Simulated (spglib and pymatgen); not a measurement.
Eu$_{2}$CuTe$_{4}$: tetragonal, a = 4.4799 Å, b = 4.4799 Å, c = 9.9856 Å, α = 90.00°, β = 90.00°, γ = 90.00°.

Problem. Give the spacings of the planes (111) and (2 2 -1) and the angle between them.

Solution. d(111) = 3.019 Å, d(2 2 -1) = 1.564 Å, angle between normals 26.6°; both lie in the zone [-1 1 0].

Problem. Give the spacings of the planes (123) and (211) and the angle between them.

Solution. d(123) = 1.717 Å, d(211) = 1.964 Å, angle between normals 39.3°; both lie in the zone [-1 5 -3].

Problem. Give the spacings of the planes (-2 3 1) and (332) and the angle between them.

Solution. d(-2 3 1) = 1.233 Å, d(332) = 1.033 Å, angle between normals 77.5°; both lie in the zone [3 7 -15].

Coordinates from mp-1225340 of the Materials Project (computed, not measured). Worked out with spglib and pymatgen to 0.01 Å.
